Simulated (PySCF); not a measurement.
SMILES CC(C)C[SiH3] (GFN2-xTB optimised geometry):

```
17

C      1.393    -0.067     0.000
C     -0.133    -0.067     0.000
C     -0.655    -0.840    -1.212
C     -0.689     1.358     0.000
Si    -0.236     2.410     1.519
H      1.779     0.394     0.906
H      1.774    -1.085    -0.056
H      1.770     0.488    -0.857
H     -0.480    -0.576     0.907
H     -0.323    -0.366    -2.134
H     -1.743    -0.866    -1.212
H     -0.288    -1.864    -1.202
H     -0.355     1.864    -0.909
H     -1.779     1.300    -0.068
H     -0.409     1.614     2.736
H     -1.128     3.571     1.563
H      1.147     2.886     1.442
```

Computed with B3LYP/def2-SVP (PySCF).

### Question
What are the frontier orbital energies and the dipole moment?

### Answer
HOMO-2 -8.93 eV, HOMO-1 -8.83 eV, HOMO -8.10 eV, LUMO 0.96 eV, LUMO+1 1.70 eV; dipole moment 0.70 D.

Meta-Löwdin charges at B3LYP/def2-SVP: C1 -0.28, C2 -0.02, C3 -0.28, C4 -0.39, Si5 0.51, H6 0.09, H7 0.09, H8 0.09, H9 0.08, H10 0.09, H11 0.09, H12 0.09, H13 0.09, H14 0.10, H15 -0.11, H16 -0.11, H17 -0.11.
